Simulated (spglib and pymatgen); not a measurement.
# Ta8Pb6O25: one structure

Space group C2 (No. 5); a = 10.5583 Å, b = 10.6085 Å, c = 10.5128 Å, α = γ = 90.00°, β = 90.15°

| atom | site | symmetry | x | y | z |
|---|---|---|---|---|---|
| Ta | 4c | 1 | 0.1263 | 0.8744 | 0.1263 |
| Ta | 4c | 1 | 0.3707 | 0.1217 | 0.6219 |
| Ta | 4c | 1 | 0.1224 | 0.1248 | 0.8735 |
| Ta | 4c | 1 | 0.1253 | 0.3714 | 0.6231 |
| Pb | 4c | 1 | 0.3924 | 0.3806 | 0.3898 |
| Pb | 4c | 1 | 0.3720 | 0.1228 | 0.1338 |
| Pb | 4c | 1 | 0.1256 | 0.3735 | 0.1342 |
| O | 4c | 1 | 0.1884 | 0.4983 | 0.4987 |
| O | 4c | 1 | 0.4971 | 0.4965 | 0.1839 |
| O | 4c | 1 | 0.0616 | 0.7507 | 0.2513 |
| O | 2a | 2 | 0.0000 | 0.8069 | 0.0000 |
| O | 4c | 1 | 0.3075 | 0.5002 | 0.0003 |
| O | 2b | 2 | 0.5000 | 0.1849 | 0.5000 |
| O | 4c | 1 | 0.0007 | 0.5011 | 0.3039 |
| O | 4c | 1 | 0.2493 | 0.7480 | 0.0577 |
| O | 2a | 2 | 0.0000 | 0.4985 | 0.0000 |
| O | 4c | 1 | 0.2497 | 0.0629 | 0.7505 |
| O | 4c | 1 | 0.0622 | 0.2525 | 0.7533 |
| O | 2b | 2 | 0.5000 | 0.8209 | 0.5000 |
| O | 4c | 1 | 0.2554 | 0.9379 | 0.2436 |
| O | 2a | 2 | 0.0000 | 0.1925 | 0.0000 |
| O | 4c | 1 | 0.2552 | 0.2549 | 0.5656 |

Primitive lattice vectors (Å):
```
 5.2792  -5.3042   0.0000
 5.2792   5.3042   0.0000
-0.0278   0.0000  10.5128
```

Task: Compute the reciprocal basis b1, b2, b3 (a_i·b_j = 2π δ_ij).

Result: rows in 1/Å:
```
 0.5951  -0.5923   0.0016
 0.5951   0.5923   0.0016
 0.0000   0.0000   0.5977
```

Zone volume 0.4213 Å⁻³.

Task: Reduce the Γ-centred 6×6×4 Monkhorst–Pack mesh by symmetry and time reversal: how many points are left?

Result: 47 of 144.

Structure: Materials Project mp-676937, relaxed with DFT. (spglib and pymatgen; tolerance 0.01 Å.)
